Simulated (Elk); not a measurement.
Input and output of a self-consistent single point for Se (P1, 3 atoms in the cell) (Elk).

Level of theory: PBE, all-electron FP-LAPW, Elk's shipped species files, default APW+lo basis run with Elk.

The change in words: atoms moved at random. Reference geometry:
```xyz
3
Lattice="2.2103 -3.8284 0.0000 2.2103 3.8284 0.0000 0.0000 0.0000 5.0074" Properties=species:S:1:pos:R:3 pbc="T T T"
Se     0.4973     0.8614     3.3383
Se     3.4260     0.0000     0.0000
Se     0.4973    -0.8614     1.6691
```

Reference input (self-consistent single point, DFT, PBE, all-electron FP-LAPW, Elk's shipped species files, default APW+lo basis): xctype = 20; swidth = 0.000367493 Ha; ngridk = 6 6 5; rmtscf = 0.88; maxscl = 100. This run's input differs from it in these lines:

```diff
@@ -24,5 +24,5 @@
   3
-  0.0000000000  0.2250000000  0.6666666667    0.0 0.0 0.0
-  0.7750000000  0.7750000000  0.0000000000    0.0 0.0 0.0
-  0.2250000000  0.0000000000  0.3333333333    0.0 0.0 0.0
+  0.0069470000  0.2310200000  0.6708860000    0.0 0.0 0.0
+  0.7763730000  0.7727750000  -0.0003920000    0.0 0.0 0.0
+  0.2166800000  -0.0037950000  0.3295060000    0.0 0.0 0.0
```

Log, with long lists cut:

```
│ Self-consistent loop started │
│ Loop number : 1 │
 total energy                :     -7297.15984971
│ Loop number : 2 │
 total energy                :     -7297.13541777
RMS change in Kohn-Sham potential (target) :   0.1556188114     (  0.1000000000E-05)
Absolute change in total energy (target)   :   0.2443193542E-01 (  0.1000000000E-03)
│ Loop number : 3 │
 total energy                :     -7295.81585501
RMS change in Kohn-Sham potential (target) :   0.1191698845     (  0.1000000000E-05)
Absolute change in total energy (target)   :    1.325670740     (  0.1000000000E-03)
│ Loop number : 4 │
   [... lines left out ...]
Absolute change in total energy (target)   :   0.3312242945E-02 (  0.1000000000E-03)
│ Loop number : 12 │
 total energy                :     -7290.94097691
RMS change in Kohn-Sham potential (target) :   0.1714587974E-05 (  0.1000000000E-05)
Absolute change in total energy (target)   :   0.4759838566E-03 (  0.1000000000E-03)
│ Loop number : 13 │
 total energy                :     -7290.94103078
RMS change in Kohn-Sham potential (target) :   0.8046291717E-06 (  0.1000000000E-05)
Absolute change in total energy (target)   :   0.6512004438E-04 (  0.1000000000E-03)
Convergence targets achieved

│ Loop number : 14 │

Energies :
 Fermi                       :     0.140291215483
 total energy                :     -7290.94099429

Density of states at Fermi energy :   0.2855244672E-06
 (states/Hartree/unit cell)

Estimated indirect band gap :   0.4482420621E-01
 from k-point    131 to k-point    109
Estimated direct band gap   :   0.5177454753E-01
 at k-point     87

Charges :
 core                        :    54.00000000
 valence                     :    48.00000000
 interstitial                :    7.438443684
 muffin-tins (core leakage)
  species :    1 (Se)
   atom    1                 :    31.51391856     (  0.3801631951E-03)
   atom    2                 :    31.52385840     (  0.3805450658E-03)
   atom    3                 :    31.52377935     (  0.3805187108E-03)
 total in muffin-tins        :    94.56155632
 total calculated charge     :    101.9720137
 total charge                :    102.0000000
 error                       :   0.2798628272E-01

│ Self-consistent loop stopped │
```

The run converged in 14 iterations. The count includes the last loop, which Elk runs after its targets are met. Against the reference run the free energy goes up by 4.0 meV/atom and the gap on the mesh goes from 1.332 to 1.220 eV.

The starting cell has typed, rounded lattice constants, without a prior relaxation at this level. Its lattice was rescaled by a random factor within 2.5 % of one. For this run, on top of that: atoms moved at random. Values depend on the basis (sphere radii, cutoffs, local orbitals), which need not be converged.

Cost on one core of a shared machine: roughly 3 min.
